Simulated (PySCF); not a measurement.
Gas-phase reaction: 6 CHCl2 → 3 CCl4 + C3H6 (cyclic)

Method: PySCF energies plus ideal-gas RRHO corrections (1 bar). † marks an energy on the PBE0/def2-TZVP geometry and frequencies; other levels use their own. CCSD(T) freezes the core. Open shells (unrestricted): CHCl2 (multiplicity 2); the rest are closed-shell singlets. CHCl2: computed as isolated molecules; such fragments, hydroxides, amides, oligomers or adducts are transient or little studied in the gas. CCSD(T) isn't extrapolated to the basis-set limit; its ΔH°(298 K) is -759.7 kJ in def2-SVP and -738.6 kJ in def2-TZVPP. The harmonic model lacks anharmonicity and excited electronic states, which grow with temperature; levels with a mode under 35 cm⁻¹ are left out.

ΔH° and ΔS° at 298 K: CCSD(T)/def2-TZVPP† -739 kJ, -525 J/K; PBE0/def2-SVP† -714 kJ, -525 J/K; PBE0/def2-TZVP -663 kJ, -525 J/K; LDA/def2-TZVP† -849 kJ, -525 J/K; ωB97M-V/def2-TZVP† -759 kJ, -525 J/K.

Question: With the heat capacities included, give log10 K (1 bar) at 500, 1000, 1200, 1600, 1800 K from CCSD(T)/def2-TZVPP†, PBE0/def2-SVP†, PBE0/def2-TZVP, LDA/def2-TZVP†, ωB97M-V/def2-TZVP†.

Answer: 
| T (K) | CCSD(T)/def2-TZVPP† | PBE0/def2-SVP† | PBE0/def2-TZVP | LDA/def2-TZVP† | ωB97M-V/def2-TZVP† |
|---|---|---|---|---|---|
| 500 | 49.7 | 47.2 | 41.8 | 61.2 | 51.9 |
| 1000 | 11.3 | 10.0 | 7.3 | 17.0 | 12.4 |
| 1200 | 5.0 | 3.9 | 1.7 | 9.8 | 5.9 |
| 1600 | -2.9 | -3.6 | -5.3 | 0.7 | -2.2 |
| 1800 | -5.4 | -6.1 | -7.6 | -2.2 | -4.8 |
